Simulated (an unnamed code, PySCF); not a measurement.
Spin states of HORu (SMILES [OH][Ru]), each relaxed with B3LYP-D3(BJ)/def2-TZVP.
State 1 (charge 0, multiplicity 4):
```xyz
3

Ru    -0.9182    -0.6818    -0.8918
O      0.3052    -0.0971     0.4418
H      0.5798     0.8262     0.3797
```
State 2 (charge 0, multiplicity 6):
```xyz
3

Ru    -0.97574    -0.78586    -0.91960
O      0.26633    -0.01356     0.35283
H      0.67624     0.84679     0.49646
```

Singlets are restricted, other states unrestricted; no spin–orbit coupling, no relativity up to Kr; see below for the cores. The largest T1 diagnostic is 0.060.

The values were computed with the unnamed code with Gaussian orbitals; PySCF for the dispersion terms. Values without a source in brackets are computed. In def2 rows elements past Kr take small-core potentials, without spin–orbit coupling.

Question: Estimate the energy of the multiplicity-6 state less that of the multiplicity-4 state that r2SCANh/def2-TZVPP returns for this input.

Answer: 5.0 kcal/mol

Question: Predict the energy of the multiplicity-6 state less that of the multiplicity-4 state from CAM-B3LYP-D3(BJ)/def2-TZVPP.

Answer: 12.2 kcal/mol

Question: What energy of the multiplicity-6 state less that of the multiplicity-4 state does B3LYP/def2-TZVPP give?

Answer: 13.7 kcal/mol
